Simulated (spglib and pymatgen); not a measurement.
Simulated powder pattern, Cu Kα, λ = 1.54184 Å (kinematic, ideal powder, no thermal factors, no anomalous dispersion; the 14 strongest lines at most, above 1 %, up to 2θ = 90°):

```
2θ (°)  I/Imax (%)
------  ----------
17.81           31
26.78          100
27.21           27
28.20           14
36.06           22
37.80           29
43.04           33
47.46           18
55.17           28
55.33           12
56.12           33
64.27           11
69.38           13
84.47          8.3
```

**Question.** Pick the candidate that matches the pattern.
(A) Mg2P2O7, C2/m (No. 12), a = 6.4403 Å, b = 8.2769 Å, c = 4.4980 Å, α = γ = 90.00°, β = 103.53°
(B) Fe(SiP)4, P1 (No. 1), a = 4.8685 Å, b = 5.5377 Å, c = 6.0547 Å, α = 85.37°, β = 68.38°, γ = 70.41°
(C) Fe2PO5, I4₁/amd, origin choice 1 (No. 141), a = b = 5.4184 Å, c = 12.6600 Å, α = β = γ = 90.00°
(D) FePO4, Cmcm (No. 63), a = 5.2745 Å, b = 7.9268 Å, c = 6.4501 Å, α = β = γ = 90.00°

**Answer.** C, Fe2PO5, I4₁/amd, origin choice 1 (No. 141), a = b = 5.4184 Å, c = 12.6600 Å, α = β = γ = 90.00°

Other candidates: Fe(SiP)4, DFT-relaxed, Materials Project mp-9198; FePO4, DFT-relaxed, Materials Project mp-25303; Mg2P2O7, DFT-relaxed, Materials Project mp-5427.

Structure: Materials Project mp-18830, relaxed with DFT. Worked out with spglib and pymatgen to 0.01 Å.
